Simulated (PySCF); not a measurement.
Gas-phase reaction: As2 + 2 H2 → 2 AsH2

Energies from PySCF, thermal terms from the rigid-rotor harmonic-oscillator model, ideal gas at 1 bar. † marks an energy on the PBE0/def2-TZVP geometry and frequencies. MP2 and CCSD(T) freeze the core. Open shells (unrestricted): AsH2 (multiplicity 2); the rest are closed-shell singlets. As: all electrons, no relativistic terms. AsH2: computed as isolated molecules; such fragments, hydroxides, amides, oligomers or adducts are transient or little studied in the gas. MP2 isn't extrapolated to the basis-set limit; its ΔH°(298 K) is 129.2 kJ in def2-SVP and 149.2 kJ in def2-TZVPP. CCSD(T) isn't extrapolated to the basis-set limit; its ΔH°(298 K) is 100.2 kJ in def2-SVP and 114.5 kJ in def2-TZVPP. The harmonic model lacks anharmonicity and excited electronic states, which grow with temperature; levels with a mode under 35 cm⁻¹ are left out.

```json
[
 {"level": "BLYP/def2-TZVP†", "ΔE electronic, kJ": "129", "ΔH°(298 K), kJ": "132", "ΔS°(298 K), J/K": "-51", "ΔG°(1000 K), kJ": "191"},
 {"level": "CCSD(T)/def2-SVP†", "ΔE electronic, kJ": "98", "ΔH°(298 K), kJ": "100", "ΔS°(298 K), J/K": "-51", "ΔG°(1000 K), kJ": "159"},
 {"level": "MP2/def2-SVP†", "ΔE electronic, kJ": "127", "ΔH°(298 K), kJ": "129", "ΔS°(298 K), J/K": "-51", "ΔG°(1000 K), kJ": "188"},
 {"level": "PBE0/def2-QZVP†", "ΔE electronic, kJ": "77", "ΔH°(298 K), kJ": "79", "ΔS°(298 K), J/K": "-51", "ΔG°(1000 K), kJ": "139"},
 {"level": "ωB97M-V/def2-TZVP†", "ΔE electronic, kJ": "81", "ΔH°(298 K), kJ": "83", "ΔS°(298 K), J/K": "-51", "ΔG°(1000 K), kJ": "142"}
]
```
ΔH° is lowest at PBE0/def2-QZVP† and highest at BLYP/def2-TZVP†. No reference value is set beside these.
